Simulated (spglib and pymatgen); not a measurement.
## Rb₃NiO₂: a form to analyse

Space group P4₂/mnm (No. 136); a = b = 6.337 Å, c = 7.571 Å, α = β = γ = 90.00°

| atom | site | symmetry | x | y | z |
|---|---|---|---|---|---|
| Rb | 4d | -4.. | 0.0000 | 0.5000 | 0.2500 |
| Rb | 2b | m.mm | 0.0000 | 0.0000 | 0.5000 |
| Ni | 2a | m.mm | 0.0000 | 0.0000 | 0.0000 |
| O | 4g | m.2m | 0.3000 | 0.3000 | 0.5000 |

Problem. Which lines does a powder of this crystal give with Cu Kα radiation (λ = 1.54184 Å)?

Solution. Simulated powder pattern, Cu Kα, λ = 1.54184 Å (kinematic, ideal powder, no thermal factors, no anomalous dispersion; the 30 strongest lines at most, above 1 %, up to 2θ = 90°):

```json
[
 {"2θ (°)": "23.06", "I/Imax (%)": "2.1", "hkl": "(111)"},
 {"2θ (°)": "28.16", "I/Imax (%)": "52", "hkl": "(200)"},
 {"2θ (°)": "30.92", "I/Imax (%)": "100", "hkl": "(112)"},
 {"2θ (°)": "33.77", "I/Imax (%)": "1.3", "hkl": "(211)"},
 {"2θ (°)": "37.00", "I/Imax (%)": "1.3", "hkl": "(202)"},
 {"2θ (°)": "40.25", "I/Imax (%)": "27", "hkl": "(220)"},
 {"2θ (°)": "48.07", "I/Imax (%)": "8.3", "hkl": "(004)"},
 {"2θ (°)": "51.60", "I/Imax (%)": "43", "hkl": "(312)"},
 {"2θ (°)": "56.65", "I/Imax (%)": "14", "hkl": "(204)"},
 {"2θ (°)": "58.23", "I/Imax (%)": "8.0", "hkl": "(400)"},
 {"2θ (°)": "64.44", "I/Imax (%)": "12", "hkl": "(224)"},
 {"2θ (°)": "65.91", "I/Imax (%)": "10.0", "hkl": "(420)"},
 {"2θ (°)": "67.40", "I/Imax (%)": "11", "hkl": "(332)"},
 {"2θ (°)": "78.78", "I/Imax (%)": "6.5", "hkl": "(404)"},
 {"2θ (°)": "78.80", "I/Imax (%)": "6.3", "hkl": "(116)"},
 {"2θ (°)": "81.51", "I/Imax (%)": "12", "hkl": "(512)"},
 {"2θ (°)": "85.63", "I/Imax (%)": "9.9", "hkl": "(424)"},
 {"2θ (°)": "86.96", "I/Imax (%)": "2.5", "hkl": "(440)"}
]
```

The structure is the DFT-relaxed one (GGA, GGA+U or r2SCAN) of Materials Project entry mp-1103360. Worked out with spglib and pymatgen to 0.01 Å.
